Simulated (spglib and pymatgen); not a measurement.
```cif
data_La12S16
_chemical_formula_sum 'La12 S16'
_space_group_name_H-M_alt 'I-43d'
_space_group_IT_number 220
_space_group_name_Hall 'I -4bd 2c 3'
_cell_length_a 8.74889
_cell_length_b 8.74889
_cell_length_c 8.74889
_cell_angle_alpha 90.000
_cell_angle_beta 90.000
_cell_angle_gamma 90.000
loop_
_atom_site_label
_atom_site_type_symbol
_atom_site_symmetry_multiplicity
_atom_site_Wyckoff_symbol
_atom_site_fract_x
_atom_site_fract_y
_atom_site_fract_z
_atom_site_occupancy
La1 La 12 a 0.00000 0.25000 0.37500 1
S1 S 16 c 0.07462 0.07462 0.07462 1
```

### Question
Decompose the zone-centre vibrations into irreducible representations and say which are IR or Raman active.

### Answer
Point group -43m, 14 atoms in the primitive cell, 42 modes. Γ = A1 + 2A2 + 3E + 5T1 + 6T2. Acoustic: T2. IR active: 5T2. Raman active: A1 + 3E + 5T2. Silent: 2A2 + 5T1. (Labels as in phonopy's character tables, standard setting.)

### Question
Which tensor components does the point group allow?

### Answer
Point group: -43m
Centre of inversion: no
Chiral (Sohncke) group: no
Spontaneous polarisation: forbidden
Dielectric tensor: 1 independent; non-zero ε11, ε22, ε33
Piezoelectric tensor: 1 independent; non-zero d14, d25, d36
Elastic tensor: 3 independent; non-zero C11, C12, C13, C22, C23, C33, C44, C55, C66

(Cartesian frame: a along x, b in the xy plane; Voigt indices.)

Structure: Materials Project mp-567, relaxed with DFT. Analysis: spglib and pymatgen, 0.01 Å.
